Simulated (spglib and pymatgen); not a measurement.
Space group C2/m (No. 12); a = 10.8539 Å, b = 3.3033 Å, c = 5.1004 Å, α = 90.00°, β = 105.87°, γ = 90.00°

```json
[
 {"atom": "Sn", "site": "2a", "symmetry": "2/m", "x": "0.0000", "y": "0.0000", "z": "0.0000"},
 {"atom": "H", "site": "4i", "symmetry": "m", "x": "0.3908", "y": "0.0000", "z": "0.5665"},
 {"atom": "H", "site": "4i", "symmetry": "m", "x": "0.2020", "y": "0.5000", "z": "0.2226"},
 {"atom": "N", "site": "4i", "symmetry": "m", "x": "0.1082", "y": "0.5000", "z": "0.2321"},
 {"atom": "F", "site": "4i", "symmetry": "m", "x": "0.1203", "y": "0.0000", "z": "0.7526"}
]
```

Task: Expand the sites to the full conventional cell.

Result: 18 atoms, in fractional coordinates:

```csv
atom,x,y,z
Sn,0.0000,0.0000,0.0000
Sn,0.5000,0.5000,0.0000
H,0.1092,0.5000,0.4335
H,0.3908,0.0000,0.5665
H,0.6092,0.0000,0.4335
H,0.8908,0.5000,0.5665
H,0.2020,0.5000,0.2226
H,0.2980,0.0000,0.7774
H,0.7020,0.0000,0.2226
H,0.7980,0.5000,0.7774
N,0.1082,0.5000,0.2321
N,0.3918,0.0000,0.7679
N,0.6082,0.0000,0.2321
N,0.8918,0.5000,0.7679
F,0.1203,0.0000,0.7526
F,0.3797,0.5000,0.2474
F,0.6203,0.5000,0.7526
F,0.8797,0.0000,0.2474
```

Structure: Materials Project mp-643902, relaxed with DFT. Analysis: spglib and pymatgen, 0.01 Å.
